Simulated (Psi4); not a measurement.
Psi4 input (wB97X-D/6-31G*):

```
memory 1500 MB

molecule {
1 2
Si   -1.06488950   -0.03008857    0.17411928
Si    1.06488950    0.03008857   -0.17411928
H    -1.88454236    1.15411193   -0.15952218
H    -1.79365722   -1.30036191   -0.02782494
H     1.88454236   -1.15411193    0.15952218
H     1.79365722    1.30036191    0.02782494
symmetry c1
no_reorient
no_com
}

set {
  basis 6-31G*
  reference uks
  scf_type pk
  dft_radial_points 99
  dft_spherical_points 590
  e_convergence 1e-8
  d_convergence 1e-7
  maxiter 150
}

e = energy('wb97x-d')
print_out(f'\nFINAL {e:.10f} DIPOLE {variable("CURRENT DIPOLE")[0]:.6f} {variable("CURRENT DIPOLE")[1]:.6f} {variable("CURRENT DIPOLE")[2]:.6f}\n')
```

From the last part of the output:

```
       4A     -5.652442     5A     -3.999390     6A     -3.999146
       7A     -3.994852     8A     -3.993816     9A     -3.993775
      10A     -3.993704    11A     -0.885805    12A     -0.795821
      13A     -0.677219    14A     -0.646385    15A     -0.635593

    Beta Virtual:

      16A     -0.312513    17A     -0.208533    18A     -0.136985
      19A     -0.106446    20A     -0.043226    21A     -0.042116
      22A      0.016702    23A      0.058499    24A      0.068603
      25A      0.096617    26A      0.112143    27A      0.124037
      28A      0.133724    29A      0.178226    30A      0.261299
      31A      0.334659    32A      0.408883    33A      0.482766
      34A      0.483824    35A      0.521638    36A      0.526467
      37A      0.573370    38A      0.612086    39A      0.629373
      40A      0.820571    41A      0.878207    42A      1.027069
      43A      1.038514    44A      1.088167    45A      2.700631
      46A      2.808497

    Final Occupation by Irrep:
              A
    DOCC [    15 ]
    SOCC [     1 ]
    NA   [    16 ]
    NB   [    15 ]

  @UKS Final Energy:  -580.97103218579832

   => Energetics <=

    Nuclear Repulsion Energy =             78.4326618180070625
    One-Electron Energy =                -952.8884979652335687
    Two-Electron Energy =                 324.5629548100040438
    DFT Exchange-Correlation Energy =     -31.0768553120604878
    Empirical Dispersion Energy =          -0.0012955365153413
    VV10 Nonlocal Energy =                  0.0000000000000000
    Total Energy =                       -580.9710321857983217

  UHF NO Occupations:
  HONO-2 :   14  A 1.9996721
  HONO-1 :   15  A 1.9987607
  HONO-0 :   16  A 1.0000000
  LUNO+0 :   17  A 0.0012393
  LUNO+1 :   18  A 0.0003279
  LUNO+2 :   19  A 0.0001360
  LUNO+3 :   20  A 0.0001150

Computation Completed

Properties will be evaluated at   0.000000,   0.000000,   0.000000 [a0]

Properties computed using the SCF density matrix

 Multipole Moments:

 ------------------------------------------------------------------------------------
     Multipole            Electronic (a.u.)      Nuclear  (a.u.)        Total (a.u.)
 ------------------------------------------------------------------------------------

 L = 1.  Multiply by 2.5417464519 to convert [e a0] to [Debye]
 Dipole X            :         -0.0000000            0.0000000           -0.0000000
 Dipole Y            :          0.0000000            0.0000000            0.0000000
 Dipole Z            :          0.0000000           -0.0000000            0.0000000
 Magnitude           :                                                    0.0000000

 ------------------------------------------------------------------------------------

FINAL -580.9710321858 DIPOLE -0.000000 0.000000 0.000000

*** Psi4 exiting successfully. Buy a developer a beer!
```

The dipole moment of an ion depends on the origin.

The geometry given is a B3LYP-D3(BJ)/def2-TZVP minimum of the species of charge 0 and multiplicity 1, not of this state.
